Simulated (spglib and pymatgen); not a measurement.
```cif
data_Ca4O24Si8Zr2
_chemical_formula_sum 'Ca4 Zr2 Si8 O24'
_space_group_name_H-M_alt 'P21/m'
_space_group_IT_number 11
_space_group_name_Hall '-P 2yb'
_cell_length_a 5.32768
_cell_length_b 13.70738
_cell_length_c 7.42584
_cell_angle_alpha 90.000
_cell_angle_beta 108.938
_cell_angle_gamma 90.000
loop_
_atom_site_label
_atom_site_type_symbol
_atom_site_symmetry_multiplicity
_atom_site_Wyckoff_symbol
_atom_site_fract_x
_atom_site_fract_y
_atom_site_fract_z
_atom_site_occupancy
Ca1 Ca 2 c 0.00000 0.00000 0.50000 1
Ca2 Ca 2 e 0.16540 0.25000 0.81440 1
Zr1 Zr 2 a 0.00000 0.00000 0.00000 1
Si1 Si 4 f 0.56770 0.13990 0.61560 1
Si2 Si 4 f 0.56660 0.13770 0.18140 1
O1 O 4 f 0.79260 0.06700 0.15720 1
O2 O 4 f 0.27350 0.13280 0.62090 1
O3 O 4 f 0.26660 0.11890 0.04530 1
O4 O 4 f 0.59610 0.12460 0.40520 1
O5 O 4 f 0.21390 0.56450 0.25690 1
O6 O 2 e 0.30720 0.75000 0.31130 1
O7 O 2 e 0.63040 0.25000 0.13530 1
```

Problem. Do the factor-group analysis of the Γ-point phonons.

Solution. Point group 2/m, 38 atoms in the primitive cell, 114 modes. Γ = 27Ag + 24Bg + 30Au + 33Bu. Acoustic: Au + 2Bu. IR active: 29Au + 31Bu. Raman active: 27Ag + 24Bg. Silent: none. (Labels as in phonopy's character tables, standard setting.)

Problem. Which tensor components does the point group allow?

Solution. 
```
Quantity                                                                                                     Value
------------------------  ----------------------------------------------------------------------------------------
Point group                                                                                                    2/m
Centre of inversion                                                                                            yes
Chiral (Sohncke) group                                                                                          no
Spontaneous polarisation                                                                                 forbidden
Dielectric tensor                                                       4 independent; non-zero ε11, ε22, ε33, ε13
Piezoelectric tensor                                                                                      all zero
Elastic tensor            13 independent; non-zero C11, C12, C13, C15, C22, C23, C25, C33, C35, C44, C46, C55, C66
```

(Cartesian frame: b along y, a along x; Voigt indices.)

Coordinates from mp-560339 of the Materials Project (computed, not measured). By spglib and pymatgen, symprec 0.01 Å.
